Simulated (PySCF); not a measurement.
Gas-phase reaction: 2 Ga₂O + 6 Cl₂ ⇌ 4 GaCl₃ + O₂

Method: PySCF energies plus ideal-gas RRHO corrections (1 bar). † marks an energy on the PBE0/def2-TZVP geometry and frequencies. MP2 freezes the core. Open shells (unrestricted): O₂ (multiplicity 3); the rest are closed-shell singlets. B3LYP is the form with VWN-RPA correlation. Ga: all electrons, no relativistic terms. MP2 isn't extrapolated to the basis-set limit.

| level | ΔH°(298 K), kJ |
|---|---|
| B3LYP/def2-TZVP† | ___ |
| M06-2X/def2-TZVP† | -1688 |
| MP2/def2-TZVPP† | ___ |
| PBE/def2-TZVP† | -1497 |
| PBE0/def2-SVP† | -1815 |

Q: Fill in the missing entries.

A: 
- B3LYP/def2-TZVP†, ΔH°(298 K), kJ: -1490
- MP2/def2-TZVPP†, ΔH°(298 K), kJ: -1763
